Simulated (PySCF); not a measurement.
Computed shifts of a molecule C₂H₄ClFOSi, KT2/pcSseg-1 (PySCF), GIAO, gas phase, atoms alike by connectivity averaged where their shifts nearly agree, in ppm (number of nuclei): ¹³C: 217.9 (1), 36.8 (1). ²⁹Si: -19.9 (1). ¹⁹F: -185.5 (1). ¹H: 5.44 (1), 2.75 (3). References: ¹³C against TMS (σ = 185.1 ppm); ¹⁷O against H2O (σ = 330.4 ppm); ²⁹Si against TMS (σ = 361.9 ppm); ¹⁹F against CFCl3 (σ = 127.1 ppm); ³⁵Cl against HCl (σ = 945.4 ppm); ¹H against TMS (σ = 31.47 ppm), references at their B3LYP-D3(BJ)/def2-TZVP geometries, non-relativistic (without spin–orbit terms, shifts of atoms bonded to Cl or Br come out too high). Coordinates come from a B3LYP-D3(BJ)/def2-SVP optimisation. The values are those of a single conformer.

Question: Pick the molecule that these values belong to.
A) C=CO[Si@H](F)Cl
B) O=C[C@H](F)[SiH2]Cl
C) CC(=O)[Si@@H](F)Cl
D) C[Si@@](F)(Cl)C=O

Answer: C, CC(=O)[Si@@H](F)Cl
